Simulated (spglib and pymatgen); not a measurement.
Film: TaFeSi, Pnma (No. 62), a = 6.1754 Å, b = 3.7383 Å, c = 6.9832 Å, α = β = γ = 90.00°.

Substrate: GaN, P6₃mc (No. 186), a = b = 3.1889 Å, c = 5.1924 Å, α = β = 90.00°, γ = 120.00°; face (110).

How well do low-index faces of TaFeSi match GaN (110)? Give a small common cell within about 3 % in length and 1 % in angle.

One answer among several that fit: lattice matching after Zur and McGill, cells up to 250 Å², about 3 % in length and 1 % in angle, strain as put on the film; geometry alone, chemistry at the interface ignored.

| film face | film meshes | substrate meshes | area (Å²) | side 1 (Å) | side 2 (Å) | angle (°) | strain 1 (%) | strain 2 (%) |
|---|---|---|---|---|---|---|---|---|
| (100) | 9 | 8 | 229.4 | 11.05 | 20.77 | 90.0 | -1.5 | -0.9 |
| (010) | none | – | – | – | – | – | – | – |
| (001) | none | – | – | – | – | – | – | – |
| (110) | none | – | – | – | – | – | – | – |

GaN: Structure: Materials Project mp-804, relaxed with DFT.

The structure is the DFT-relaxed one (GGA, GGA+U or r2SCAN) of Materials Project entry mp-1101943. (spglib and pymatgen; tolerance 0.01 Å.)
